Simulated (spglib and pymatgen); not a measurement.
```
TmFe4B
1.0
    5.03077     0.00000     0.00000
   -2.51539     4.35677     0.00000
    0.00000     0.00000     7.02388
Tm Fe B
2 8 2
Direct
  0.00000   0.00000   0.00000
  0.00000   0.00000   0.50000
  0.66667   0.33333   0.00000
  0.33333   0.66667   0.00000
  0.50000   0.50000   0.71393
  0.50000   0.50000   0.28607
  0.00000   0.50000   0.71393
  0.00000   0.50000   0.28607
  0.50000   0.00000   0.71393
  0.50000   0.00000   0.28607
  0.66667   0.33333   0.50000
  0.33333   0.66667   0.50000
```

Problem. Compute the reciprocal basis b1, b2, b3 (a_i·b_j = 2π δ_ij).

Solution. rows in 1/Å:
```
1.2490  0.7211  0.0000
0.0000  1.4422  0.0000
0.0000  0.0000  0.8945
```

Zone volume 1.611 Å⁻³.

Problem. How many irreducible k-points remain of a Γ-centred 5×5×3 mesh, with time reversal?

Solution. 10 of 75.

Coordinates from mp-1102205 of the Materials Project (computed, not measured). (spglib and pymatgen; tolerance 0.01 Å.)
